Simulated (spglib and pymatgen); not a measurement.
## KTcCl3: one structure

```
CELL_PARAMETERS angstrom
      4.27215    -7.15100     0.00000
      4.27215     7.15100     0.00000
     -1.11899     0.00000     8.99084
ATOMIC_POSITIONS crystal
  K  0.11480 0.44740 0.39620
  K  0.44740 0.11480 0.89620
  K  0.17130 0.50610 0.89320
  K  0.50610 0.17130 0.39320
  Tc 0.67970 0.77590 0.20900
  Tc 0.77590 0.67970 0.70900
  Tc 0.85570 0.95490 0.06790
  Tc 0.95490 0.85570 0.56790
  Cl 0.51550 0.48810 0.05670
  Cl 0.48810 0.51550 0.55670
  Cl 0.14900 0.12520 0.21180
  Cl 0.12520 0.14900 0.71180
  Cl 0.40090 0.80030 0.17870
  Cl 0.80030 0.40090 0.67870
  Cl 0.86930 0.66210 0.33260
  Cl 0.66210 0.86930 0.83260
  Cl 0.97300 0.76920 0.94330
  Cl 0.76920 0.97300 0.44330
  Cl 0.22920 0.82400 0.60410
  Cl 0.82400 0.22920 0.10410
```

Task: Give the reciprocal lattice vectors (with 2π) and the volume of the Brillouin zone.

Result: rows in 1/Å:
```
 0.7354  -0.4393   0.0915
 0.7354   0.4393   0.0915
 0.0000   0.0000   0.6988
```

Zone volume 0.4515 Å⁻³.

Task: Reduce the Γ-centred 6×6×6 Monkhorst–Pack mesh by symmetry and time reversal: how many points are left?

Result: 68 of 216.

Coordinates from mp-28408 of the Materials Project (computed, not measured). (spglib and pymatgen; tolerance 0.01 Å.)
